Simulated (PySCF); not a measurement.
PySCF input for CH6O2Si2, SMILES O=C(O)[SiH2][SiH3], ωB97X-D3(BJ)/def2-SVP. 

```python
import numpy as np
from pyscf import gto, scf, dft
import os
os.environ['JAX_PLATFORMS'] = 'cpu'
from ase import Atoms, units
from ase.calculators.calculator import Calculator, all_changes
from sella import Sella

mol = gto.M(
    atom='''
    O     1.87502311   -0.45789713    1.10314537
    C     1.34077327   -0.08200070    0.08968844
    O     1.84255871    0.92231664   -0.64448406
    Si   -0.30766573   -0.72970592   -0.62776415
    Si   -2.02429126    0.44776897    0.38718692
    H     2.66556052    1.26493208   -0.25382942
    H    -0.18083239   -0.53646352   -2.07576488
    H    -0.30721275   -2.17141010   -0.36158617
    H    -2.01495969    0.32308407    1.84686449
    H    -1.97451828    1.88205404    0.08363406
    H    -3.32593371   -0.03843119   -0.07865798
    ''',
    basis='def2-SVP',
    charge=0,
    spin=0,
    max_memory=1600,
    verbose=3,
)
mf = dft.RKS(mol, xc='wb97x-d3bj').density_fit(auxbasis='def2-universal-jkfit')
mf.grids.level = 3
mf.conv_tol = 1e-9
mf.max_cycle = 100
mf.kernel()
grad = mf.nuc_grad_method()
grad.grid_response = mol.nao <= 150
scan = grad.as_scanner()
scan.verbose = scan.base.verbose = 0
class SCF(Calculator):
    implemented_properties = ['energy', 'forces']
    def calculate(self, atoms=None, properties=None, system_changes=all_changes):
        super().calculate(atoms, properties, system_changes)
        e, g = scan(mol.set_geom_(self.atoms.positions, unit='Angstrom', inplace=False))
        assert scan.converged
        self.results = {'energy': float(e) * units.Hartree, 'forces': -np.asarray(g) * units.Hartree / units.Bohr}
atoms = Atoms(mol.elements, mol.atom_coords(unit='Angstrom'), calculator=SCF())
conv = Sella(atoms, order=0, internal=True, allow_fragments=True).run(fmax=0.002, steps=150)
mol_eq = mol.set_geom_(atoms.positions, unit='Angstrom', inplace=False)
print(mol_eq.tostring(format='xyz'))
mf.reset(mol_eq)
mf.verbose = 3
mf.kernel()
```

It prints:

```
converged SCF energy = -770.912926884865
     Step          Energy         fmax         cmax       rtrust          rho
Sella   0   -20977.609245       0.7747       0.0000       0.1000       1.0000
Sella   1   -20977.676776       0.7747       0.0000       0.1000       1.3044
Sella   2   -20977.701677       0.4699       0.0000       0.1000       0.4480
Sella   3   -20977.710325       0.4497       0.0000       0.1000       1.1713
Sella   4   -20977.712769       0.1929       0.0000       0.1000       1.2986
Sella   5   -20977.713751       0.0926       0.0000       0.1000       1.2000
Sella   6   -20977.714212       0.0269       0.0000       0.1000       1.7783
Sella   7   -20977.715758       0.0429       0.0000       0.1000       1.1652
Sella   8   -20977.717939       0.0500       0.0000       0.1000       0.8291
Sella   9   -20977.720734       0.0718       0.0000       0.1150       0.9689
Sella  10   -20977.723879       0.0525       0.0000       0.1150       0.9604
Sella  11   -20977.726512       0.0324       0.0000       0.1150       0.9570
Sella  12   -20977.728084       0.0292       0.0000       0.1150       0.7638
Sella  13   -20977.728638       0.0843       0.0000       0.1150       0.2413
Sella  14   -20977.729597       0.0958       0.0000       0.1150       1.1405
Sella  15   -20977.729983       0.0506       0.0000       0.1150       1.5852
Sella  16   -20977.730634       0.0407       0.0000       0.1150       1.2190
Sella  17   -20977.730761       0.0228       0.0000       0.1150       1.3455
Sella  18   -20977.730808       0.0173       0.0000       0.1150       1.2766
Sella  19   -20977.730821       0.0112       0.0000       0.1150       1.2541
Sella  20   -20977.730825       0.0057       0.0000       0.1150       1.2748
11
XYZ from PySCF
O           2.41147068       -0.80665925        0.11862809
C           1.40752407       -0.16416768       -0.04620600
O           1.36869217        1.17611048        0.13815761
Si         -0.30856184       -0.85749932       -0.60257211
Si         -1.94742648        0.55416206        0.27022659
H           2.26394797        1.45493389        0.40163318
H          -0.31244198       -0.85581618       -2.09367131
H          -0.40573274       -2.25677554       -0.10624720
H          -1.75049373        0.67520667        1.74377906
H          -1.82758247        1.89829622       -0.36156744
H          -3.31089383        0.00645589        0.00627216
converged SCF energy = -770.91739486781
```

The run converged.

Cost: very roughly 7 core-minutes.
